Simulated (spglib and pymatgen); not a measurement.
This cell was written in a non-standard basis with a shifted origin.

```
Cd3AsI3
1.0
   -6.96244     7.36472     3.66662
   -5.77064    -8.87331     5.27229
   -5.64366    -1.13039     6.59755
As Cd I
1 3 3
Direct
  0.41502   0.17929   0.90846
  0.01339   0.65656   0.93119
  0.53872   0.60559   0.48216
  0.07319   0.87578   0.21197
  0.90925   0.18309   0.40466
  0.41481   0.02972   0.55803
  0.91103   0.04057   0.04718
```

Problem. Reduce this cell to its standard setting and name the space group.

Solution. Monoclinic, point group m, Pearson symbol mP7; the primitive cell holds 7 atoms. Sites, in one of the equivalent choices of origin:

Space group Pm (No. 6); a = 7.4756 Å, b = 4.5575 Å, c = 7.8565 Å, α = γ = 90.00°, β = 90.71°

| atom | site | symmetry | x | y | z |
|---|---|---|---|---|---|
| Cd | 1b | m | 0.6041 | 0.5000 | 0.1443 |
| Cd | 1a | m | 0.0443 | 0.0000 | 0.3038 |
| Cd | 1b | m | 0.0697 | 0.5000 | 0.8801 |
| As | 1b | m | 0.9460 | 0.5000 | 0.1827 |
| I | 1a | m | 0.9402 | 0.0000 | 0.6731 |
| I | 1a | m | 0.4457 | 0.0000 | 0.3320 |
| I | 1b | m | 0.4420 | 0.5000 | 0.8174 |

The structure is the DFT-relaxed one (GGA, GGA+U or r2SCAN) of Materials Project entry mp-676464. Worked out with spglib and pymatgen to 0.01 Å.
